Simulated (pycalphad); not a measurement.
**Phase fractions of Sn-8.761Al (wt.%)**

CALPHAD calculation (pycalphad, COST 507 light-alloy database (1999)), 1 atm. These are 1990s assessments: newer ones move some temperatures and phases. Phase fractions are per mole of atoms.

```tsv
T (°C)	liquid	fcc	bct (Sn)
377	0.777	0.223	-
357	0.763	0.237	-
337	0.752	0.248	-
317	0.743	0.257	-
297	0.735	0.265	-
277	0.728	0.272	-
257	___	___	-
237	0.719	0.281	-
217	-	0.291	0.709
197	-	0.292	0.708
177	-	0.293	0.707
157	-	___	___
137	-	0.295	0.705
117	-	0.296	0.704
97	-	0.296	0.704
77	-	0.296	0.704
57	-	0.297	0.703
37	-	0.297	0.703
```

Complete the blanks.


- 257, liquid: 0.723
- 257, fcc: 0.277
- 157, fcc: 0.294
- 157, bct (Sn): 0.706
